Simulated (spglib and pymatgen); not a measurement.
Cs3Bi7Se12 structure problem

```
CELL_PARAMETERS angstrom
     13.89244    -2.14210     0.00000
     13.89244     2.14210     0.00000
     -3.94797     0.00000    12.82353
ATOMIC_POSITIONS crystal
  Cs 0.63790 0.63790 0.87940
  Cs 0.36550 0.36550 0.13220
  Cs 0.02690 0.02690 0.57290
  Bi 0.31920 0.31920 0.47910
  Bi 0.72280 0.72280 0.21510
  Bi 0.08640 0.08640 0.25890
  Bi 0.27820 0.27820 0.78670
  Bi 0.91190 0.91190 0.74190
  Bi 0.68070 0.68070 0.52100
  Bi 0.50020 0.50020 0.00140
  Se 0.57660 0.57660 0.40870
  Se 0.79860 0.79860 0.62100
  Se 0.23000 0.23000 0.08320
  Se 0.77030 0.77030 0.91730
  Se 0.82780 0.82780 0.33310
  Se 0.17000 0.17000 0.66650
  Se 0.60610 0.60610 0.12440
  Se 0.98250 0.98250 0.14200
  Se 0.39210 0.39210 0.87610
  Se 0.01810 0.01810 0.85790
  Se 0.42360 0.42360 0.59280
  Se 0.20140 0.20140 0.37950
```

### Question
Convert this structure to an XYZ file.

### Answer

```xyz
22
Lattice="13.8924 -2.1421 0.0000 13.8924 2.1421 0.0000 -3.9480 0.0000 12.8235" Properties=species:S:1:pos:R:3 pbc="T T T"
Cs    14.2521     0.0000    11.2770
Cs     9.6334     0.0000     1.6953
Cs    -1.5144     0.0000     7.3466
Bi     6.9775     0.0000     6.1438
Bi    19.2337     0.0000     2.7583
Bi     1.3785     0.0000     3.3200
Bi     4.6239     0.0000    10.0883
Bi    22.4080     0.0000     9.5138
Bi    16.8563     0.0000     6.6811
Bi    13.8925     0.0000     0.0180
Se    14.4072     0.0000     5.2410
Se    19.7373     0.0000     7.9634
Se     6.0620     0.0000     1.0669
Se    17.7812     0.0000    11.7630
Se    21.6852     0.0000     4.2715
Se     2.0921     0.0000     8.5469
Se    16.3493     0.0000     1.5952
Se    26.7380     0.0000     1.8209
Se     7.4356     0.0000    11.2347
Se    -2.8841     0.0000    11.0013
Se     9.4293     0.0000     7.6018
Se     4.0976     0.0000     4.8665
```

Coordinates from mp-650619 of the Materials Project (computed, not measured). By spglib and pymatgen, symprec 0.01 Å.
